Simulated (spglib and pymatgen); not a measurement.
Simulated powder pattern, Co Kα, λ = 1.79026 Å (kinematic, ideal powder, no thermal factors, no anomalous dispersion; the 14 strongest lines at most, above 1 %, up to 2θ = 90°):

| 2θ (°) | I/Imax (%) |
|---|---|
| 21.41 | 60 |
| 21.92 | 34 |
| 21.94 | 24 |
| 35.12 | 45 |
| 35.73 | 99 |
| 35.75 | 100 |
| 36.45 | 44 |
| 42.66 | 18 |
| 51.36 | 27 |
| 51.51 | 45 |
| 63.41 | 15 |
| 63.74 | 21 |
| 65.11 | 22 |
| 65.15 | 25 |

Q: Which structure gives this pattern?
(A) Sr2CaSbO6, P2₁/c (No. 14), a = 5.8919 Å, b = 5.9954 Å, c = 10.2286 Å, α = γ = 90.00°, β = 125.08°
(B) Ca2LaSbO6, Pc (No. 7), a = 5.7249 Å, b = 5.9340 Å, c = 10.0492 Å, α = γ = 90.00°, β = 124.69°
(C) Ca2LaSbO6, P2₁/c (No. 14), a = 5.7758 Å, b = 5.9474 Å, c = 10.1079 Å, α = γ = 90.00°, β = 124.36°
(D) Ba2LaSbO6, P2₁/c (No. 14), a = 6.1727 Å, b = 6.1818 Å, c = 10.6985 Å, α = γ = 90.00°, β = 125.13°

A: B, Ca2LaSbO6, Pc (No. 7), a = 5.7249 Å, b = 5.9340 Å, c = 10.0492 Å, α = γ = 90.00°, β = 124.69°

Other candidates: Ba2LaSbO6, DFT-relaxed, Materials Project mp-556375; Sr2CaSbO6, DFT-relaxed, Materials Project mp-1208881; Ca2LaSbO6, DFT-relaxed, Materials Project mp-1106181.

Coordinates from mp-1227469 of the Materials Project (computed, not measured). By spglib and pymatgen, symprec 0.01 Å.
